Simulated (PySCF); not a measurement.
Gas-phase reaction: GeF₄ + 2 O + GeCl₄ → 2 GeCl₂ + 2 F₂O

Method: PySCF energies (xtb for GFN2) plus ideal-gas RRHO corrections (1 bar). † marks an energy on the PBE0/def2-TZVP geometry and frequencies; other levels use their own. CCSD(T) freezes the core. 6-31G* has spherical d functions here. Open shells (unrestricted): O (multiplicity 3, electronic degeneracy 9); the rest are closed-shell singlets. GFN2 has no spin-polarisation term. Spin-orbit splitting is ignored; it lowers the true energy and changes the entropy of O. B3LYP is the form with VWN-RPA correlation. Ge: all electrons, no relativistic terms. CCSD(T) isn't extrapolated to the basis-set limit; its ΔH°(298 K) is 1024.5 kJ in def2-SVP and 1000.9 kJ in def2-TZVPP. The harmonic model lacks anharmonicity and excited electronic states, which grow with temperature; levels with a mode under 35 cm⁻¹ are left out.

| level | ΔE electronic, kJ | ΔH°(298 K), kJ | ΔS°(298 K), J/K | ΔG°(2500 K), kJ |
|---|---|---|---|---|
| B3LYP/6-31G* | 767 | 763 | 109 | 577 |
| CCSD(T)/def2-TZVPP† | 1004 | 1001 | 107 | 821 |
| GFN2-xTB | -276 | -277 | 79 | -379 |
| HF/6-31G* | 1475 | 1475 | 112 | 1289 |
| HF/def2-TZVP† | 1531 | 1529 | 107 | 1349 |
| M06-2X/def2-TZVP† | 1015 | 1012 | 107 | 833 |
| PBE/def2-TZVP† | 674 | 671 | 107 | 491 |
| PBE0/def2-TZVP | 883 | 881 | 107 | 701 |
| r2SCAN/def2-TZVP† | 878 | 875 | 107 | 695 |
| ωB97M-V/def2-TZVP† | 890 | 887 | 107 | 708 |
| ωB97X-V/def2-TZVP† | 916 | 913 | 107 | 734 |
ΔH° is lowest at GFN2-xTB and highest at HF/def2-TZVP†. No reference value is set beside these.
